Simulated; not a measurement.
Seven cases of atomisation energy with Al to Br (electronic energies, kcal/mol); geometries: B3LYP-D3(BJ)/def2-TZVP. The cases were drawn at random from those of this class that have a high level and all functionals, leaving out states under which another spin lies or may lie. Left out are anions, K, Ca, elements past Kr, ionisation of Li, Na and Mg, pi-pi* triplets of linear molecules and other triplets made from a closed-shell parent. Runs that doubt their state, and full CI more than 15 mEh from coupled cluster, are set aside; a case stays where another high level and all functionals remain. AFQMC serves as high level only in triple zeta or larger, with a steady walk, a bar under 0.8 kcal/mol and agreement with other high levels or trials where they ran; where none ran, an unstable determinant or (outside 3d species) a high T1 diagnostic also bars it, so strongly correlated cases are thinned. No case was kept or dropped by the size of a functional's miss. High levels with a bar over 0.5 kcal/mol are left out too, and the seventh case lies inside the range of the six. Affinities count positive where energy is released, gaps as the second state minus the first. r2SCAN is by the program in def2-TZVPD. High levels: P = CCSD(T)/CBS(cc-pV(Q+d)Z,cc-pV(5+d)Z) + [CCSDT(Q) - CCSD(T)]/cc-pV(D+d)Z + core + X2C; Q = CCSD(T)/CBS(cc-pV(Q+d)Z,cc-pV(5+d)Z) + [CCSDT(Q) - CCSD(T)]/cc-pV(Q+d)Z + [CCSDTQ - CCSDT(Q)]/cc-pV(D+d)Z + core + X2C; R = CCSD(T)/CBS(cc-pV(T+d)Z,cc-pV(Q+d)Z) + [CCSDT(Q) - CCSD(T)]/cc-pV(D+d)Z + core + X2C; S = CCSD(T)/CBS(cc-pV(T+d)Z,cc-pV(Q+d)Z) + [CCSDT(Q) - CCSD(T)]/cc-pV(T+d)Z + core + X2C; T = CCSD(T)/CBS(cc-pVQZ,cc-pV5Z) + [CCSDT(Q) - CCSD(T)]/cc-pV5Z + [CCSDTQ - CCSDT(Q)]/cc-pVDZ. Open shells are spin-unrestricted; no spin-orbit coupling. Cores are frozen in correlated methods (noble-gas shells, and filled d and f shells in the p block). Rows without X2C or -DK are non-relativistic. CBS(X,Y): correlation extrapolated as X^-3, Hartree-Fock from the larger set (Q,5: extrapolated as (X+1)exp(-9√X)). A bracket is a step between two methods taken in the basis named. The functionals are non-relativistic, so their misses hold any scalar relativity. '+ core + X2C': CCSD(T) terms for core correlation (cc-pwCVTZ, 1s frozen past Ne) and scalar relativity (cc-pVTZ-DK). For partners of very few electrons the exact lower level stands in for a higher one. The restricted determinant of As2 ([As]#[As], singlet) is unstable towards broken spin symmetry in at least one set run. The UHF reference of CH3Si (C[Si], doublet) is spin-contaminated (<S^2> up to 0.04 over the pure value in the sets run). The UHF reference of AlO ([O]=[Al], doublet) is spin-contaminated (<S^2> up to 0.06 over the pure value in the sets run). The determinant of AlO ([O]=[Al], doublet) is a saddle point of the SCF energy; a lower one exists, which strains HF and MP2.

```tsv
case	r2SCAN	level	high level
Si2H6 (SMILES [SiH3][SiH3])	532.5	P	534.6
CH3Si (SMILES C[Si], doublet)	378.7	S	379.3
AlO (SMILES [O]=[Al], doublet)	125.5	Q	123.0
SO3 (sulfur trioxide, SMILES O=S(=O)=O)	351.0	P	346.8
H5Si2OF (SMILES O([SiH3])[SiH2]F)	755.6	R	764.2
As2 (SMILES [As]#[As])	91.0	T	90.3
CCl2F2 (dichloro(difluoro)methane, SMILES ClC(F)(F)Cl)	397.8	P	withheld
```

Question: Fit a straight line from r2SCAN to the high level over the first six rows by least squares, predict the seventh, and compare with the calculation.

Answer: Means: r2SCAN 372.38, high level 373.03. Sxx = 313117, Sxy = 317657, slope 1.0145, intercept -4.75 kcal/mol; residual standard deviation 2.9 kcal/mol. Seventh row: 1.0145·(397.8) -4.75 = 398.8 kcal/mol. The calculation gave 393.1 kcal/mol: the line differs from it by +5.7, r2SCAN itself by +4.7.
